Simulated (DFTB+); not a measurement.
DFTB+ input (SCC-DFTB): The folder sk holds the Slater-Koster set scc that CP2K ships.

```
Geometry = xyzFormat {
4

O     -0.85177100    -0.26287000    -1.11410600
O     -0.78317200    -0.24781200     0.26779000
N      0.38790200     0.11808400     0.85166700
O      1.29552900     0.40735900     0.10110800
}
Hamiltonian = DFTB {
  SCC = Yes
  SCCTolerance = 1e-8
  MaxSCCIterations = 300
  Charge = -1
  SlaterKosterFiles = Type2FileNames {
    Prefix = "sk/"
    Separator = ""
    Suffix = ".spl"
    LowerCaseTypeName = Yes
  }
  MaxAngularMomentum {
    N = "p"
    O = "p"
  }
  Filling = Fermi { Temperature [K] = 0 }
}
ParserOptions { ParserVersion = 14 }
```

Output:

```
|===============================================================================
|
|
|  Copyright (C) 2006 - 2025  DFTB+ developers group
|
|===============================================================================
|
|  When publishing results obtained with DFTB+, please cite the following
|  reference:
|
|    Recent Developments in DFTB+, a Software Package for Efficient Atomistic
|    Quantum Mechanical Simulations, J. Phys. Chem. A 129, 5373−5390 (2025).
|    [https://doi.org/10.1021/acs.jpca.5c01146]
|
|  You should also cite additional publications crediting the parametrization
|  data you use. Please consult the documentation of the SK-files for the
|  references.
|
|===============================================================================

Reading input file 'dftb_in.hsd'
Parser version: 14

--------------------------------------------------------------------------------
Reading SK-files:
./sk/oo.spl
./sk/on.spl
./sk/nn.spl
Done.

Processed input in HSD format written to 'dftb_pin.hsd'

Starting initialization...
--------------------------------------------------------------------------------
WARNING!
-> Dipole printed for a charged system : origin dependent quantity
Mode:                        Static calculation
Self consistent charges:     Yes
SCC-tolerance:                 0.100000E-07
Max. scc iterations:                    300
Shell resolved Hubbard:      No
Spin polarisation:           No
Nr. of up electrons:            12.000000
Nr. of down electrons:          12.000000
Periodic boundaries:         No
Electronic solver:           Relatively robust
Mixer:                       Broyden mixer
Mixing parameter:                  0.200000
Nr. of chrg. vec. in memory:            300
Max. SCC-cycles:                        300
Electronic temperature:              0.100000E-07 H      0.272114E-06 eV
Initial charges:             Set automatically (system chrg:  -0.100E+01)
Included shells:             O:  s, p
                             N:  s, p
Extra options:
                             Mulliken analysis

--------------------------------------------------------------------------------

***  Geometry step: 0

 iSCC Total electronic   Diff electronic      SCC error
    1   -0.12419459E+02    0.00000000E+00    0.76258284E+00
    2   -0.12478504E+02   -0.12419459E+02    0.46133851E+00
    3   -0.12507952E+02   -0.59044766E-01    0.11525972E+00
    4   -0.12510813E+02   -0.29448629E-01    0.47938126E-01
    5   -0.12510745E+02   -0.28611352E-02    0.39986555E-01
    6   -0.12511080E+02    0.68780025E-04    0.78710040E-02
    7   -0.12511094E+02   -0.33567380E-03    0.17757055E-02
    8   -0.12511095E+02   -0.13738089E-04    0.12344185E-04
    9   -0.12511095E+02   -0.73621626E-06    0.31203203E-07
>> Charges saved for restart in charges.bin
   10   -0.12511095E+02   -0.36262549E-10    0.75660367E-09

Total Energy:                      -12.1866032347 H         -331.6143 eV
Extrapolated to 0K:                -12.1866032347 H         -331.6143 eV
Total Mermin free energy:          -12.1866032347 H         -331.6143 eV
Force related energy:              -12.1866032347 H         -331.6143 eV

 Fermi distribution function

Calculation with static geometry

********************************************************************************
 iSCC Total electronic   Diff electronic      SCC error
   10   -0.12511095E+02   -0.36262549E-10    0.75660367E-09
********************************************************************************

 Total charge:    -1.00000000

 Atomic gross charges (e)
 Atom           Charge
    1      -0.60510511
    2      -0.02670116
    3       0.04609466
    4      -0.41428840

Nr. of electrons (up):     24.00000000
Atom populations (up)
 Atom       Population
    1       6.60510511
    2       6.02670116
    3       4.95390534
    4       6.41428840

l-shell populations (up)
 Atom Sh.   l       Population
    1   1   0       1.88126067
    1   2   1       4.72384444
    2   1   0       1.75661227
    2   2   1       4.27008888
    3   1   0       1.51726714
    3   2   1       3.43663820
    4   1   0       1.77268702
    4   2   1       4.64160137

Orbital populations (up)
 Atom Sh.   l   m       Population  Label
    1   1   0   0       1.88126067  s
    1   2   1  -1       1.81537556  p_y
    1   2   1   0       0.94674816  p_z
    1   2   1   1       1.96172072  p_x
    2   1   0   0       1.75661227  s
    2   2   1  -1       1.65218274  p_y
    2   2   1   0       1.19540635  p_z
    2   2   1   1       1.42249979  p_x
    3   1   0   0       1.51726714  s
    3   2   1  -1       1.08549733  p_y
    3   2   1   0       1.47691853  p_z
    3   2   1   1       0.87422234  p_x
    4   1   0   0       1.77268702  s
    4   2   1  -1       1.42517345  p_y
    4   2   1   0       1.69446470  p_z
    4   2   1   1       1.52196322  p_x

Fermi level:                         0.1564200332 H            4.2564 eV
Band energy:                        -4.5264464201 H         -123.1709 eV
TS:                                  0.0000000000 H            0.0000 eV
Band free energy (E-TS):            -4.5264464201 H         -123.1709 eV
Extrapolated E(0K):                 -4.5264464201 H         -123.1709 eV
Input / Output electrons (q):     24.0000000000     24.0000000000

Energy H0:                         -12.7076444783 H         -345.7926 eV
Energy SCC:                          0.1965497631 H            5.3484 eV
Total Electronic energy:           -12.5110947152 H         -340.4442 eV
Repulsive energy:                    0.3244914805 H            8.8299 eV
Total energy:                      -12.1866032347 H         -331.6143 eV
Extrapolated to 0:                 -12.1866032347 H         -331.6143 eV
Total Mermin free energy:          -12.1866032347 H         -331.6143 eV
Force related energy:              -12.1866032347 H         -331.6143 eV

Non-constrained calculation

SCC converged

Warning: dipole moment is not defined absolutely!
Dipole moment:    0.03303272    0.00445934    1.25547794 au
Dipole moment:    0.08396079    0.01133452    3.19110687 Debye
```

The dipole moment of an ion depends on the origin.

The geometry given is a B3LYP-D3(BJ)/def2-TZVP minimum.
